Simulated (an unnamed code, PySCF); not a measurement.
Process, species as SMILES: F/C=C/C(F)(F)F → C=C(F)C(F)(F)F [2,3,3,3-tetrafluoroprop-1-ene]
Each molecule is optimised on its own at B3LYP-D3(BJ)/def2-TZVP (unnamed code), one conformer each, not searched for the lowest.

Wanted: isomerisation energy (enthalpy at 298 K, with B3LYP-D3(BJ) rigid-rotor harmonic-oscillator terms from PySCF), in eV. Correlated levels leave the core frozen unless marked. No spin-orbit coupling. Non-relativistic. CBS(X,Y): correlation extrapolated as X^-3; Hartree-Fock from the larger set.

```tsv
level	program	isomerisation energy (eV)
HF/cc-pVQZ	unnamed code	0.09
BLYP-D3(BJ)/def2-TZVPD	unnamed code + dftd3	0.09
PBE0/def2-TZVPD	unnamed code	0.08
PBE0/def2-QZVPP	unnamed code	0.08
HSE06/def2-TZVPD	unnamed code	0.08
B2GP-PLYP-D4/def2-TZVPD	unnamed code + dftd4	0.08
B2PLYP-D3(BJ)/def2-TZVPD	unnamed code + dftd3	0.08
```

Q: What does CCSD(T)/CBS(aug-cc-pVTZ,aug-cc-pVQZ) (unnamed code) give?

A: 0.06 eV, so B2PLYP-D3(BJ)/def2-TZVPD differs from it by 0.02 eV.
